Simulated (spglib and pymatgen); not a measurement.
Space group P2₁3 (No. 198); a = 6.978 Å, b = 6.978 Å, c = 6.978 Å, α = 90.00°, β = 90.00°, γ = 90.00°

| atom | site | symmetry | x | y | z |
|---|---|---|---|---|---|
| Al | 4a | .3. | 0.0638 | 0.0638 | 0.0638 |
| Au | 4a | .3. | 0.6824 | 0.6824 | 0.6824 |
| Au | 12b | 1 | 0.1129 | 0.2154 | 0.4487 |

Task: Generate every atomic position in the conventional cell.

Result: 20 atoms, in fractional coordinates:

```tsv
atom	x	y	z
Al	0.0638	0.0638	0.0638
Al	0.4362	0.9362	0.5638
Al	0.5638	0.4362	0.9362
Al	0.9362	0.5638	0.4362
Au	0.1824	0.8176	0.3176
Au	0.3176	0.1824	0.8176
Au	0.6824	0.6824	0.6824
Au	0.8176	0.3176	0.1824
Au	0.0513	0.8871	0.7154
Au	0.1129	0.2154	0.4487
Au	0.2154	0.4487	0.1129
Au	0.2846	0.5513	0.6129
Au	0.3871	0.7846	0.9487
Au	0.4487	0.1129	0.2154
Au	0.5513	0.6129	0.2846
Au	0.6129	0.2846	0.5513
Au	0.7154	0.0513	0.8871
Au	0.7846	0.9487	0.3871
Au	0.8871	0.7154	0.0513
Au	0.9487	0.3871	0.7846
```

Structure: Materials Project mp-1490, relaxed with DFT. (spglib and pymatgen; tolerance 0.01 Å.)
